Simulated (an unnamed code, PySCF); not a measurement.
System: C5H11N, net charge 0, singlet state. SMILES: NC1CCCC1
Geometry from a B3LYP-D3(BJ)/def2-TZVP (unnamed code) optimisation:
```xyz
17

C     -1.6562     0.2564     0.2383
C     -1.2088    -1.1684    -0.1983
C      0.2973    -1.0564    -0.4958
C      0.7641     0.1354     0.3413
C     -0.3883     1.1266     0.1732
N      2.0390     0.6776    -0.1213
H     -2.0545     0.2328     1.2540
H     -2.4473     0.6522    -0.3987
H     -1.3896    -1.8842     0.6053
H     -1.7632    -1.5258    -1.0661
H      0.4714    -0.8141    -1.5475
H      0.8442    -1.9749    -0.2733
H      0.7962    -0.1784     1.3981
H     -0.3798     1.9223     0.9209
H     -0.2852     1.5948    -0.8093
H      2.3091     1.4809     0.4351
H      2.7774    -0.0101    -0.0217
```
Charge 0, spin multiplicity 1.

PBE beside other levels, property by property. Valence correlation only, unless marked. UHF or UKS for open shells. No spin-orbit coupling. No relativistic terms. Basis-set limits of correlation are two-point, X^-3; Hartree-Fock from the larger set. [CCSD(T)-MP2]/basis is that difference in the basis named. Rows marked 298 K are enthalpies with B3LYP-D3(BJ) harmonic zero-point and thermal terms. Enthalpies of formation rest on the atoms' values in the G2/97 table (older ones for B and Si), with no core term in the frozen-core levels. Frequencies are from the unnamed code or PySCF. The coupled-cluster column (unnamed code) is a level with limits of its own: (a) RI-MP2/CBS(cc-pVTZ,cc-pVQZ)+[CCSD(T)-MP2]/cc-pVTZ; (b) CCSD(T)/CBS(cc-pVTZ,cc-pVQZ).

```json
[
 {"property": "enthalpy of formation at 298 K by atomisation (kcal/mol)", "PBE/def2-TZVPD (unnamed code)": "-38.4", "B3LYP-D3(BJ)/def2-TZVPD (unnamed code + dftd3)": "-12.6", "wB97M-V/def2-TZVPD (unnamed code)": "-15.0", "CCSD(T)/cc-pVTZ (unnamed code)": "27.9", "coupled cluster": "-9.2 (b)", "measured": "-13.1"},
 {"property": "C-H bond dissociation enthalpy, 298 K, to N[C]1CCCC1 + H atom (kcal/mol)", "PBE/def2-TZVPD (unnamed code)": "81.8", "B3LYP-D3(BJ)/def2-TZVPD (unnamed code + dftd3)": "85.4", "wB97M-V/def2-TZVPD (unnamed code)": "88.3", "CCSD(T)/cc-pVTZ (unnamed code)": "89.6", "coupled cluster": "90.9 (a)", "measured": "-"},
 {"property": "C-H bond dissociation enthalpy, 298 K, to NC1C[CH]CC1 + H atom (kcal/mol)", "PBE/def2-TZVPD (unnamed code)": "90.6", "B3LYP-D3(BJ)/def2-TZVPD (unnamed code + dftd3)": "93.3", "wB97M-V/def2-TZVPD (unnamed code)": "95.3", "CCSD(T)/cc-pVTZ (unnamed code)": "95.5", "coupled cluster": "96.9 (a)", "measured": "-"},
 {"property": "H-N bond dissociation enthalpy, 298 K, to [NH]C1CCCC1 + H atom (kcal/mol)", "PBE/def2-TZVPD (unnamed code)": "95.3", "B3LYP-D3(BJ)/def2-TZVPD (unnamed code + dftd3)": "96.8", "wB97M-V/def2-TZVPD (unnamed code)": "99.4", "CCSD(T)/cc-pVTZ (unnamed code)": "98.3", "coupled cluster": "101.1 (a)", "measured": "-"},
 {"property": "C-H bond dissociation enthalpy, 298 K, to NC1[CH]CCC1 + H atom (kcal/mol)", "PBE/def2-TZVPD (unnamed code)": "91.8", "B3LYP-D3(BJ)/def2-TZVPD (unnamed code + dftd3)": "94.6", "wB97M-V/def2-TZVPD (unnamed code)": "96.8", "CCSD(T)/cc-pVTZ (unnamed code)": "96.9", "coupled cluster": "98.3 (a)", "measured": "-"}
]
```

Measured values: CRC Handbook, as tabulated in the package chemicals; they hold spin-orbit effects, and any other conformers, which all levels lack, and core correlation, which the frozen-core levels lack. This is an older compilation, not checked against later work.

As the rows show:
- enthalpy of formation at 298 K by atomisation: PBE lies 25.3 kcal/mol below the measured value.
- C-H bond dissociation enthalpy, 298 K, to N[C]1CCCC1 + H atom: PBE lies 9.1 kcal/mol below coupled cluster.
- C-H bond dissociation enthalpy, 298 K, to NC1C[CH]CC1 + H atom: PBE lies 6.3 kcal/mol below coupled cluster.
- H-N bond dissociation enthalpy, 298 K, to [NH]C1CCCC1 + H atom: PBE lies 5.8 kcal/mol below coupled cluster.
- C-H bond dissociation enthalpy, 298 K, to NC1[CH]CCC1 + H atom: PBE lies 6.5 kcal/mol below coupled cluster.
